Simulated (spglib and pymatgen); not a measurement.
CeB$_{2}$Ru$_{3}$ structure problem

Space group P6/mmm (No. 191); a = 5.5188 Å, b = 5.5188 Å, c = 2.9951 Å, α = 90.00°, β = 90.00°, γ = 120.00°

```tsv
atom	site	symmetry	x	y	z
Ce	1a	6/mmm	0.0000	0.0000	0.0000
B	2c	-6m2	0.3333	0.6667	0.0000
Ru	3g	mmm	0.5000	0.5000	0.5000
```

### Question
List the strongest reflections for Cu Kα radiation (λ = 1.54184 Å).

### Answer
Simulated powder pattern, Cu Kα, λ = 1.54184 Å (kinematic, ideal powder, no thermal factors, no anomalous dispersion; the 30 strongest lines at most, above 1 %, up to 2θ = 90°):

| 2θ (°) | I/Imax (%) | hkl |
|---|---|---|
| 18.56 | 1.4 | (1 0 -1 0) |
| 29.83 | 8.1 | (0001) |
| 32.45 | 1.9 | (1 1 -2 0) |
| 35.37 | 66 | (1 0 -1 1) |
| 37.64 | 100 | (2 0 -2 0) |
| 44.65 | 41 | (1 1 -2 1) |
| 48.75 | 15 | (2 0 -2 1) |
| 59.78 | 28 | (2 1 -3 1) |
| 61.97 | 8.1 | (0002) |
| 66.47 | 12 | (3 0 -3 1) |
| 67.94 | 18 | (2 2 -4 0) |
| 74.82 | 26 | (2 0 -2 2) |
| 75.93 | 3.0 | (2 2 -4 1) |
| 78.99 | 13 | (3 1 -4 1) |
| 80.36 | 11 | (4 0 -4 0) |
| 88.00 | 2.7 | (4 0 -4 1) |

Coordinates from mp-5940 of the Materials Project (computed, not measured). Analysis: spglib and pymatgen, 0.01 Å.
